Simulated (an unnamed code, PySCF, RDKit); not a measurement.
Two conformers of C2H6O2 (SMILES OCCO), B3LYP-D3(BJ)/def2-TZVP minima.
Conformer 1 (charge 0, multiplicity 1, Z-matrix in Å and degrees):
```
C
H 1 1.0953
H 1 1.0969 2 108.93
O 1 1.4298 2 110.67 3 122.26
H 4 0.9616 1 109.39 2 -46.73
C 1 1.5126 2 109.53 3 -120.31
H 6 1.0911 1 109.77 2 60.26
H 6 1.0977 7 108.20 1 -118.97
O 6 1.4174 7 107.02 8 -119.62
H 9 0.9653 6 106.59 7 -171.42
```
Conformer 2 (charge 0, multiplicity 1):
```xyz
10

O      1.640    -0.262     0.427
C      0.668     0.510    -0.254
C     -0.728     0.235     0.271
O     -1.050    -1.154     0.162
H      1.277    -1.153     0.513
H      0.700     0.311    -1.336
H      0.926     1.560    -0.103
H     -0.775     0.461     1.337
H     -1.464     0.857    -0.250
H     -1.195    -1.364    -0.768
```

No zero-point or thermal terms.

Programs: unnamed code (Gaussian orbitals); PySCF for the dispersion terms; RDKit for the force fields. Values without a source in brackets are computed.

Problem. What electronic energy of conformer 2 less that of conformer 1 does UFF give?

Solution. 0.4 kcal/mol

The unnamed code is a quantum-chemistry and plane-wave program.
